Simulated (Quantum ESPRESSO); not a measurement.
Electric field gradients in CsRb2LuCl6

```yaml
crystal:
  lattice:
    - [0.00000, 5.83917, 5.83917]
    - [5.83917, 0.00000, 5.83917]
    - [5.83917, 5.83917, 0.00000]
  atoms:
    - { symbol: Cs, position: [0.50000, 0.50000, 0.50000] }
    - { symbol: Rb, position: [0.75000, 0.75000, 0.75000] }
    - { symbol: Rb, position: [0.25000, 0.25000, 0.25000] }
    - { symbol: Lu, position: [0.00000, 0.00000, 0.00000] }
    - { symbol: Cl, position: [0.77892, 0.22108, 0.22108] }
    - { symbol: Cl, position: [0.22108, 0.77892, 0.77892] }
    - { symbol: Cl, position: [0.22108, 0.77892, 0.22108] }
    - { symbol: Cl, position: [0.77892, 0.22108, 0.77892] }
    - { symbol: Cl, position: [0.22108, 0.22108, 0.77892] }
    - { symbol: Cl, position: [0.77892, 0.77892, 0.22108] }
```
Geometry: a computed entry of the Materials Project; it was not checked against measured cells. It is CsRb2LuCl6 in Fm-3m; whether this form has been observed was not checked. Stability against distortions was not tested. Forces on the atoms reach 0.24 eV/Å at this level. The run has no spin polarisation.

Principal values are ordered |Vxx| ≤ |Vyy| ≤ |Vzz|, η = (Vxx − Vyy)/Vzz, and C_Q = eQVzz/h is given by its size. Cores are frozen. Against all-electron runs on small test molecules, this scheme's |Vzz| missed by −3 to −9 % on Cl.

Quadrupole moments taken as inputs (sizes, barn, from the tables of PySCF and pymatgen): ¹³³Cs 0.00343, ⁸⁵Rb 0.276, ¹⁷⁵Lu 3.49, ³⁵Cl 0.0817.

Task: What do the calculations give at each independent site (field gradients by the PAW reconstruction of the field gradient on a scalar-relativistic PBE ground state (a modified build of Quantum ESPRESSO, JTH datasets), 25 Ha, k-mesh 4×4×4 through Γ)?

Result: 
```
site                          site symmetry  Vzz (a.u.)   η_Q  ∣C_Q∣ (MHz)
----------------------------  -------------  ----------  ----  -----------
Cs (atom 1)                            m-3m           0     –    0 (¹³³Cs)
Rb (atoms 2, 3)                        -43m           0     –     0 (⁸⁵Rb)
Lu (atom 4)                            m-3m           0     –    0 (¹⁷⁵Lu)
Cl (atoms 5, 6, 7, 8, 9, 10)            4mm       0.340  0.00  6.53 (³⁵Cl)
```
